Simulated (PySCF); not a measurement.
Gas-phase reaction: 2 CH₂Cl₂ + C₃H₆ (propylene) ⇌ CCl₄ + C₄H₁₀ (n-butane)

Method: PySCF energies plus ideal-gas RRHO corrections (1 bar). 'Table' is the NASA 1993 thermochemical table (part measured, part estimated). S°(298 K) at PBE0/def2-TZVP differs from the NASA 1993 table for C₄H₁₀ (n-butane) (-9 J/mol/K); whether the harmonic model or the table's entry is off was not settled. † marks an energy on the PBE0/def2-TZVP geometry and frequencies; other levels use their own. CCSD(T) freezes the core. 6-31G* has spherical d functions here. All species are closed-shell singlets. B3LYP is the form with VWN-RPA correlation. CCSD(T) isn't extrapolated to the basis-set limit. The harmonic model lacks anharmonicity and excited electronic states, which grow with temperature; levels with a mode under 35 cm⁻¹ are left out. Internal rotation in C₃H₆ (propylene), C₄H₁₀ (n-butane) is treated as a harmonic vibration of one conformer, which makes the entropy rough.

ΔH° and ΔS° at 298 K: table -51 kJ, -188 J/K; B3LYP/6-31G* -28 kJ, -195 J/K; B3LYP/def2-TZVP† -18 kJ, -195 J/K; BLYP/def2-TZVP† -7 kJ, -195 J/K; CCSD(T)/def2-SVP† -73 kJ, -195 J/K.

With the heat capacities included, give log10 K at 600, 800, 1200, 1600, 1800 K for each.


| T (K) | table | B3LYP/6-31G* | B3LYP/def2-TZVP† | BLYP/def2-TZVP† | CCSD(T)/def2-SVP† |
|---|---|---|---|---|---|
| 600 | -5.2 | -7.7 | -8.5 | -9.4 | -3.7 |
| 800 | -6.2 | -8.2 | -8.8 | -9.5 | -5.2 |
| 1200 | -7.1 | -8.6 | -9.0 | -9.5 | -6.6 |
| 1600 | -7.4 | -8.7 | -9.0 | -9.4 | -7.2 |
| 1800 | -7.5 | -8.7 | -9.0 | -9.3 | -7.4 |
Ten kJ in ΔG° is worth 0.87 decades in K at 600 K and 0.29 at 1800 K. Holding ΔH° and ΔS° at their 298 K values would give -8.3 (table), -9.4 (B3LYP/6-31G*), -9.6 (B3LYP/def2-TZVP†) at 1800 K.
